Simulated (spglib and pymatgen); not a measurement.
Space group Cc (No. 9); a = 9.2909 Å, b = 16.0566 Å, c = 7.3480 Å, α = γ = 90.00°, β = 90.12°

```tsv
atom	site	symmetry	x	y	z
Na	4a	1	0.0061	0.5329	0.1121
Na	4a	1	0.2029	0.7314	0.1115
Na	4a	1	0.4953	0.6400	0.2792
Na	4a	1	0.2785	0.4316	0.2958
Na	4a	1	0.2190	0.0709	0.7703
Sr	4a	1	0.2979	0.2351	0.1078
Ta	4a	1	0.4968	0.1646	0.5015
P	4a	1	0.0015	0.1931	0.8970
P	4a	1	0.2875	0.0960	0.3924
P	4a	1	0.2119	0.5970	0.4037
P	4a	1	0.0027	0.3319	0.3259
```

Expand the sites to the full conventional cell.

44 atoms, in fractional coordinates:

```csv
atom,x,y,z
Na,0.0061,0.4671,0.6121
Na,0.0061,0.5329,0.1121
Na,0.5061,0.0329,0.1121
Na,0.5061,0.9671,0.6121
Na,0.2029,0.2686,0.6115
Na,0.2029,0.7314,0.1115
Na,0.7029,0.2314,0.1115
Na,0.7029,0.7686,0.6115
Na,0.4953,0.3600,0.7792
Na,0.4953,0.6400,0.2792
Na,0.9953,0.1400,0.2792
Na,0.9953,0.8600,0.7792
Na,0.2785,0.4316,0.2958
Na,0.2785,0.5684,0.7958
Na,0.7785,0.0684,0.7958
Na,0.7785,0.9316,0.2958
Na,0.2190,0.0709,0.7703
Na,0.2190,0.9291,0.2703
Na,0.7190,0.4291,0.2703
Na,0.7190,0.5709,0.7703
Sr,0.2979,0.2351,0.1078
Sr,0.2979,0.7649,0.6078
Sr,0.7979,0.2649,0.6078
Sr,0.7979,0.7351,0.1078
Ta,0.4968,0.1646,0.5015
Ta,0.4968,0.8354,0.0015
Ta,0.9968,0.3354,0.0015
Ta,0.9968,0.6646,0.5015
P,0.0015,0.1931,0.8970
P,0.0015,0.8069,0.3970
P,0.5015,0.3069,0.3970
P,0.5015,0.6931,0.8970
P,0.2875,0.0960,0.3924
P,0.2875,0.9040,0.8924
P,0.7875,0.4040,0.8924
P,0.7875,0.5960,0.3924
P,0.2119,0.4030,0.9037
P,0.2119,0.5970,0.4037
P,0.7119,0.0970,0.4037
P,0.7119,0.9030,0.9037
P,0.0027,0.3319,0.3259
P,0.0027,0.6681,0.8259
P,0.5027,0.1681,0.8259
P,0.5027,0.8319,0.3259
```

Structure: Materials Project mp-1220774, relaxed with DFT. By spglib and pymatgen, symprec 0.01 Å.
